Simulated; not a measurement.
Worked example: self-consistent single point of a (001) slab of ZnS (cut from a parent of space group no. 186; 8 atoms in the cell) in the unnamed code.

Method of the run: PBE (plane waves, PAW; the unnamed code).

The change in words: vacuum of 22 angstrom (first run: 16 Å). Reference geometry:
```yaml
crystal:
  lattice:
    - [3.80580, 0.00000, 0.00000]
    - [-1.90290, 3.29592, 0.00000]
    - [0.00000, 0.00000, 26.13840]
  atoms:
    - { symbol: Zn, position: [0.33813, 0.65227, 0.45527] }
    - { symbol: Zn, position: [0.66273, 0.33099, 0.33927] }
    - { symbol: Zn, position: [0.35028, 0.67278, 0.69099] }
    - { symbol: Zn, position: [0.66088, 0.32149, 0.57514] }
    - { symbol: S, position: [0.33386, 0.67325, 0.30556] }
    - { symbol: S, position: [0.68156, 0.35064, 0.42991] }
    - { symbol: S, position: [0.32533, 0.66442, 0.54299] }
    - { symbol: S, position: [0.64723, 0.33416, 0.66086] }
```

Reference input (self-consistent single point, DFT, PBE, plane waves, default PAW files): kpoints.mp_grid.grid = 7 7 1; hamiltonian.xc = pbe; hamiltonian.pseudopotentials = {kind: paw} (the program's default PAW files); scf.occupations.method = fermi_dirac; scf.occupations.width = 0.136 eV. This run's input differs from it in these lines:

Input for the unnamed code:
```diff
@@ -5,12 +5,12 @@
     - [-1.902900, 3.295919, 0.000000]
-    - [0.000000, 0.000000, 26.138400]
+    - [0.000000, 0.000000, 32.074602]
   atoms:
-    - { symbol: Zn, position_ang: [0.045662, 2.149822, 11.900082] }
-    - { symbol: Zn, position_ang: [1.892379, 1.090920, 8.867949] }
-    - { symbol: Zn, position_ang: [0.052868, 2.217412, 18.061425] }
-    - { symbol: Zn, position_ang: [1.903442, 1.059589, 15.033344] }
-    - { symbol: S, position_ang: [-0.010544, 2.218987, 7.986823] }
-    - { symbol: S, position_ang: [1.926623, 1.155691, 11.237160] }
-    - { symbol: S, position_ang: [-0.026174, 2.189871, 14.192811] }
-    - { symbol: S, position_ang: [1.827345, 1.101381, 17.273745] }
+    - { symbol: Zn, position_ang: [0.045662, 2.149822, 14.913247] }
+    - { symbol: Zn, position_ang: [1.892379, 1.090920, 11.881138] }
+    - { symbol: Zn, position_ang: [0.052868, 2.217412, 21.074617] }
+    - { symbol: Zn, position_ang: [1.903442, 1.059589, 18.046518] }
+    - { symbol: S, position_ang: [-0.010544, 2.218987, 10.999985] }
+    - { symbol: S, position_ang: [1.926623, 1.155691, 14.250329] }
+    - { symbol: S, position_ang: [-0.026174, 2.189871, 17.206003] }
+    - { symbol: S, position_ang: [1.827345, 1.101381, 20.286929] }
 kpoints:
```

The program printed (abridged):

```
SCF iter   1: F=—  HF=-16889.032252 eV  |F-HF|=—  |Δ(HF+E_count)|=         —  Δρ=6.41e-3  dr2=6.71e0  ethr=1.77e-3  ⟨swp⟩=14.0  Hψ=6762  notcnv=0
all-band conjugate gradients solve this SCF's bands
preconditioner: auto → LDOS
SCF iter   2: F=—  HF=-16897.911819 eV  |F-HF|=—  |Δ(HF+E_count)|=    8.88e0  Δρ=5.26e-2  dr2=5.46e2  ethr=1.77e-3  ⟨swp⟩=7.8  Hψ=2769  notcnv=0  defer=20  recentre
   [... lines left out ...]
SCF iter  10: F=—  HF=-16888.687380 eV  |F-HF|=—  |Δ(HF+E_count)|=   3.27e-5  Δρ=1.93e-5  dr2=3.39e-5  ethr=2.92e-7  ⟨swp⟩=1.2  Hψ=1104  notcnv=0  defer=23
SCF iter  11: F=—  HF=-16888.687496 eV  |F-HF|=—  |Δ(HF+E_count)|=   1.16e-4  Δρ=2.07e-5  dr2=5.11e-5  ethr=4.70e-8  ⟨swp⟩=1.0  Hψ=1124  notcnv=0  defer=23
SCF iter  12: F=—  HF=-16888.687496 eV  |F-HF|=—  |Δ(HF+E_count)|=   7.30e-7  Δρ=4.17e-6  dr2=7.12e-7  ethr=4.70e-8  ⟨swp⟩=1.0  Hψ=1101  notcnv=0  defer=23
SCF iter  13: F=-16888.687496 eV  HF=-16888.687496 eV  |F-HF|=1.96e-8  |Δ(HF+E_count)|=   3.04e-8  Δρ=1.58e-6  dr2=4.54e-8  ethr=1.39e-10  ⟨swp⟩=18.9  Hψ=6230  notcnv=0
SCF 1 converged in 13 iterations: F = -16888.687496 eV  dr2 = 4.54e-8
Free energy (F): -16888.687496 eV
Internal energy: -16888.506744 eV  (E = F + TS)
E sigma→0 (E₀):  -16888.597120 eV
Entropy (-TS):   -0.180752 eV (-22.594 meV/atom)
Fermi energy:    -0.427062 eV
--- Forces (eV/Å), atoms counted from 1 ---
  atom   1  Zn    -0.21293577     0.65251012    -0.39831662
  atom   2  Zn     0.00090030     0.12847660    -0.72175098
  atom   3  Zn    -0.72992326     0.06148147    -0.24091805
  atom   4  Zn    -0.12485474     0.16031110    -1.36066694
  atom   5  S      0.01291030    -0.11364113     0.40604736
  atom   6  S      0.18400317    -0.69081375    -0.22697880
  atom   7  S      0.12486439    -0.13992007     1.12160052
  atom   8  S      0.74503311    -0.05840421     1.42096628
--- Stress (GPa, compression-positive) ---
        0.616566      -0.303150      -0.308182
       -0.303150       0.234606       0.302480
       -0.308182       0.302480       2.056811
  P = ⅓ Tr σ = 0.9693 GPa (9.693 kbar)
  The stress holds the Pulay correction. Without it, at fixed plane waves, as pw.x and ABINIT print it: P = 0.9437 GPa
```

The run converged in 13 iterations. Against the reference run the free energy rises by 1.5 meV/atom and the largest force hardly changes (1.615 to 1.606 eV/Å).

The starting cell comes from a database of computed structures (which also holds hypothetical and non-ambient phases and stackings), without a prior relaxation at this level. The slab is cut from that crystal, and its faces are unrelaxed. Its atoms were displaced at random. Spin polarisation is off, though cut faces can carry moments; the slab shows no gap. The two faces of this cut differ, and no dipole correction was used. Forces in this geometry exceed 1 eV/Å.

Cost on one core of a shared machine: roughly 60 s.
